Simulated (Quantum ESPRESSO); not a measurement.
Cs2KScCl6: field gradients at the nuclei

```
Cs2KScCl6
1.0
    0.00000     5.54225     5.54225
    5.54225     0.00000     5.54225
    5.54225     5.54225     0.00000
K Cs Sc Cl
1 2 1 6
Direct
  0.50000   0.50000   0.50000
  0.75000   0.75000   0.75000
  0.25000   0.25000   0.25000
  0.00000   0.00000   0.00000
  0.77409   0.22591   0.22591
  0.22591   0.77409   0.77409
  0.22591   0.77409   0.22591
  0.77409   0.22591   0.77409
  0.22591   0.22591   0.77409
  0.77409   0.77409   0.22591
```
The geometry is a computed Materials Project entry, not a measured one. It is Cs2KScCl6 in Fm-3m; whether this form has been observed was not checked. Stability against distortions was not tested. The run has no spin polarisation.

Computed: field gradients by PBE PAW (JTH datasets; density from pw.x of a modified build of Quantum ESPRESSO, gradients reconstructed from it by a script), 25 Ha, k-mesh 4×4×4 through Γ.

```tsv
site	site symmetry	Vzz (10²¹ V/m²)	η_Q	∣C_Q∣ (MHz)
K (atom 1)	m-3m	0	–	0 (³⁹K)
Cs (atoms 2, 3)	-43m	0	–	0 (¹³³Cs)
Sc (atom 4)	m-3m	0	–	0 (⁴⁵Sc)
Cl (atoms 5, 6, 7, 8, 9, 10)	4mm	5.13	0.00	10.1 (³⁵Cl)
```

Quadrupole moments taken as inputs (sizes, barn, from the tables of PySCF and pymatgen): ³⁹K 0.0585, ¹³³Cs 0.00343, ⁴⁵Sc 0.22, ³⁵Cl 0.0817.

Convention: |Vzz| is the largest principal value, η_Q = (Vxx − Vyy)/Vzz, |C_Q| = |eQVzz/h|. Cores are frozen. Against all-electron runs on small test molecules, this scheme's |Vzz| missed by −3 to −9 % on Cl. Static lattice: thermal averaging is not included.
